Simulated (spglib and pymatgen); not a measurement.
An unreduced description of a crystal follows.

```cif
data_Ho8O16S4Si4
_chemical_formula_sum 'Ho8 O16 S4 Si4'
_space_group_name_H-M_alt 'P 1'
_space_group_IT_number 1
_cell_length_a 12.31938
_cell_length_b 12.73963
_cell_length_c 6.92184
_cell_angle_alpha 57.089
_cell_angle_beta 90.000
_cell_angle_gamma 136.789
loop_
_space_group_symop_operation_xyz
  'x, y, z'
loop_
_atom_site_label
_atom_site_type_symbol
_atom_site_fract_x
_atom_site_fract_y
_atom_site_fract_z
_atom_site_occupancy
Ho1 Ho 0.92358 0.68023 0.38835 1
Ho2 Ho 0.15127 0.15792 0.63269 1
Ho3 Ho 0.92358 0.18023 0.33241 1
Ho4 Ho 0.38361 0.89026 0.40035 1
Ho5 Ho 0.61130 0.36795 0.20063 1
Ho6 Ho 0.38361 0.39026 0.90035 1
Ho7 Ho 0.61130 0.86795 0.14469 1
Ho8 Ho 0.15127 0.65792 0.13269 1
O1 O 0.80677 0.43610 0.36673 1
O2 O 0.80677 0.93610 0.84229 1
O3 O 0.80677 0.19074 0.58765 1
O4 O 0.48241 0.96020 0.01390 1
O5 O 0.05247 0.53026 0.94384 1
O6 O 0.48241 0.01792 0.58920 1
O7 O 0.72811 0.11208 0.16631 1
O8 O 0.05247 0.08798 0.38612 1
O9 O 0.48241 0.51792 0.45618 1
O10 O 0.05247 0.58798 0.51914 1
O11 O 0.80677 0.69074 0.11209 1
O12 O 0.72811 0.85744 0.42095 1
O13 O 0.72811 0.35744 0.94539 1
O14 O 0.48241 0.46020 0.14692 1
O15 O 0.05247 0.03026 0.07686 1
O16 O 0.72811 0.61208 0.69075 1
S1 S 0.29077 0.04742 0.80641 1
S2 S 0.24411 0.50076 0.72663 1
S3 S 0.29077 0.54742 0.17997 1
S4 S 0.24411 0.00076 0.35307 1
Si1 Si 0.64542 0.65207 0.13854 1
Si2 Si 0.88946 0.39611 0.89450 1
Si3 Si 0.88946 0.89611 0.39450 1
Si4 Si 0.64542 0.15207 0.63854 1
```

### Question
Determine the space group and list the independent atoms.

### Answer
Orthorhombic, point group mmm, Pearson symbol oP32; the primitive cell holds 32 atoms. Sites, in one of the equivalent choices of origin:

Space group Pbcm (No. 57); a = 6.114 Å, b = 6.922 Å, c = 10.695 Å, α = β = γ = 90.00°

```
atom  site  symmetry       x       y       z
----  ----  --------  ------  ------  ------
Ho      4c       2..  0.6162  0.2500  0.0000
Ho      4d       ..m  0.1561  0.4720  0.2500
Si      4c       2..  0.1220  0.2500  0.0000
S       4d       ..m  0.4767  0.1868  0.2500
O       8e         1  0.2850  0.4335  0.0289
O       8e         1  0.0393  0.7378  0.1227
```

The structure is the DFT-relaxed one (GGA, GGA+U or r2SCAN) of Materials Project entry mp-17366. By spglib and pymatgen, symprec 0.01 Å.
